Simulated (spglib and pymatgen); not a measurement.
Space group P6₃/mmc (No. 194); a = b = 4.8945 Å, c = 7.7066 Å, α = β = 90.00°, γ = 120.00°

| atom | site | symmetry | x | y | z |
|---|---|---|---|---|---|
| Nd | 2a | -3m. | 0.0000 | 0.0000 | 0.0000 |
| Pb | 2d | -6m2 | 0.6667 | 0.3333 | 0.2500 |
| Au | 2c | -6m2 | 0.3333 | 0.6667 | 0.2500 |

Problem. Describe the stacking of atomic layers parallel to (101) and the surface mesh of an ideal cut.

Solution. Surface mesh 4.895 Å × 9.130 Å, angle 105.5°, area 43.05 Å². The stacking repeats (up to a lateral shift) every 3.714 Å. Layers (atoms within 0.1 Å grouped), per mesh:

```tsv
layer	height (Å)	atoms	gap to next (Å)
1	0.00	Au	0.31
2	0.31	Nd	0.31
3	0.62	Au	1.24
4	1.86	Pb	0.31
5	2.17	Nd	0.31
6	2.48	Pb	1.24
```

Structure: Materials Project mp-1018825, relaxed with DFT. Worked out with spglib and pymatgen to 0.01 Å.
